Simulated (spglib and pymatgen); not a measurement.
Total pair distribution g(r) of the ideal crystal, all pairs weighted alike, broadened by a Gaussian of σ = 0.08 Å:

| r (Å) | g(r) |
|---|---|
| 1.4 | 0.00 |
| 1.5 | 0.01 |
| 1.6 | 0.19 |
| 1.7 | 1.15 |
| 1.8 | 2.01 |
| 1.9 | 1.36 |
| 2.0 | 0.63 |
| 2.1 | 0.92 |
| 2.2 | 0.50 |
| 2.3 | 0.06 |
| 2.4 | 0.06 |
| 2.5 | 0.60 |
| 2.6 | 1.85 |
| 2.7 | 3.03 |
| 2.8 | 2.56 |
| 2.9 | 0.83 |
| 3.0 | 0.73 |
| 3.1 | 1.28 |
| 3.2 | 1.01 |
| 3.3 | 0.40 |
| 3.4 | 0.36 |
| 3.5 | 0.27 |
| 3.6 | 0.48 |
| 3.7 | 0.88 |
| 3.8 | 1.26 |
| 3.9 | 1.57 |
| 4.0 | 1.07 |
| 4.1 | 0.76 |
| 4.2 | 0.51 |
| 4.3 | 0.56 |
| 4.4 | 0.55 |
| 4.5 | 1.16 |
| 4.6 | 1.63 |
| 4.7 | 1.20 |
| 4.8 | 1.32 |
| 4.9 | 1.71 |
| 5.0 | 1.79 |
| 5.1 | 1.65 |
| 5.2 | 0.79 |
| 5.3 | 0.54 |
| 5.4 | 0.82 |
| 5.5 | 0.89 |
| 5.6 | 0.61 |
| 5.7 | 0.66 |
| 5.8 | 0.67 |
| 5.9 | 0.67 |
| 6.0 | 0.97 |

**Question.** Pick the candidate that matches the pair distribution.
(A) BaWF7, P2₁/c (No. 14), a = 5.4223 Å, b = 9.9026 Å, c = 10.2333 Å, α = γ = 90.00°, β = 91.41°
(B) W(OF)2, Cmcm (No. 63), a = 5.4621 Å, b = 5.4851 Å, c = 8.5782 Å, α = β = γ = 90.00°
(C) Na(WO3)2, Fm-3m (No. 225), a = b = c = 7.6821 Å, α = β = γ = 90.00°
(D) SbO2F, C2/c (No. 15), a = 9.0928 Å, b = 4.8969 Å, c = 5.2565 Å, α = γ = 90.00°, β = 120.97°

**Answer.** B, W(OF)2, Cmcm (No. 63), a = 5.4621 Å, b = 5.4851 Å, c = 8.5782 Å, α = β = γ = 90.00°

Other candidates: SbO2F, DFT-relaxed, Materials Project mp-752753; BaWF7, DFT-relaxed, Materials Project mp-1047945; Na(WO3)2, DFT-relaxed, Materials Project mp-37307.

Structure: Materials Project mp-759856, relaxed with DFT. (spglib and pymatgen; tolerance 0.01 Å.)
